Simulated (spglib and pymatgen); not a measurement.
# Ta5Ge3B in P6₃/mcm

Space group P6₃/mcm (No. 193); a = 7.6865 Å, b = 7.6865 Å, c = 5.3397 Å, α = 90.00°, β = 90.00°, γ = 120.00°

```
atom  site  symmetry       x       y       z
----  ----  --------  ------  ------  ------
Ta      4d       3.2  0.3333  0.6667  0.0000
Ta      6g       m2m  0.2436  0.2436  0.7500
Ge      6g       m2m  0.4014  0.4014  0.2500
B       2b      -3.m  0.0000  0.0000  0.0000
```

Q: Describe the stacking of atomic layers parallel to (001) and the surface mesh of an ideal cut.

A: Surface mesh 7.686 Å × 7.686 Å, angle 120.0°, area 51.17 Å². The stacking repeats (up to a lateral shift) every 5.340 Å. Layers (atoms within 0.1 Å grouped), per mesh:

| layer | height (Å) | atoms | gap to next (Å) |
|---|---|---|---|
| 1 | 0.00 | Ge3 Ta3 | 1.33 |
| 2 | 1.33 | B Ta2 | 1.33 |
| 3 | 2.67 | Ge3 Ta3 | 1.33 |
| 4 | 4.00 | B Ta2 | 1.33 |

Coordinates from mp-1189895 of the Materials Project (computed, not measured). By spglib and pymatgen, symprec 0.01 Å.
